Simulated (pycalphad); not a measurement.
# Effect of Al content in Sn-Al

Computed with pycalphad from the COST 507 light-alloy database (1999), at 1 atm. These are 1990s assessments: newer ones move some temperatures and phases. Amounts are mole fractions of atoms.

| alloy | liquidus (K) | first solid | solidus (K) | phases at 370 K |
|---|---|---|---|---|
| Sn-0.04097Al (wt.%) | 505 | bct (Sn) | 505 | bct (Sn) 1.00, fcc under 0.01 |
| Sn-0.1255Al (wt.%) | 504 | bct (Sn) | 504 | bct (Sn) 1.00, fcc under 0.01 |
| Sn-0.1669Al (wt.%) | 504 | bct (Sn) | 503 | bct (Sn) 0.99, fcc 0.01 |
| Sn-0.5063Al (wt.%) | 511 | fcc | 502 | bct (Sn) 0.98, fcc 0.02 |
| Sn-0.679Al (wt.%) | 535 | fcc | 502 | bct (Sn) 0.97, fcc 0.03 |
